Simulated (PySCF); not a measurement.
Gas-phase reaction: CO2 + 2 CH3 = CH3OCH3 + CO

Method: PySCF energies plus ideal-gas RRHO corrections (1 bar). 'Table' is the NASA 1993 thermochemical table (part measured, part estimated). † marks an energy on the PBE0/def2-TZVP geometry and frequencies; other levels use their own. MP2 freezes the core. 6-31G* has spherical d functions here. Open shells (unrestricted): CH3 (multiplicity 2); the rest are closed-shell singlets. B3LYP is the form with VWN-RPA correlation. MP2 isn't extrapolated to the basis-set limit; its ΔH°(298 K) is -170.2 kJ in def2-SVP and -183.5 kJ in def2-TZVPP. The harmonic model lacks anharmonicity and excited electronic states, which grow with temperature; levels with a mode under 35 cm⁻¹ are left out. Internal rotation in CH3OCH3 is treated as a harmonic vibration of one conformer, which makes the entropy rough.

```
level             ΔH°(298 K), kJ  minus table  ΔG°(1400 K), kJ
----------------  --------------  -----------  ---------------
table                     -194.9            -              7.3
B3LYP/6-31G*              -173.1         21.8             41.2
B3LYP/def2-TZVP†          -152.9         42.0             56.0
HF/def2-TZVP†              -88.2        106.7            120.7
MP2/def2-SVP†             -170.2         24.7             38.7
MP2/def2-TZVPP†           -183.5         11.4             25.4
PBE/def2-SVP              -158.7         36.2             54.6
PBE0/def2-QZVP†           -156.1         38.8             52.8
PBE0/def2-TZVP            -154.9         40.0             54.0
```
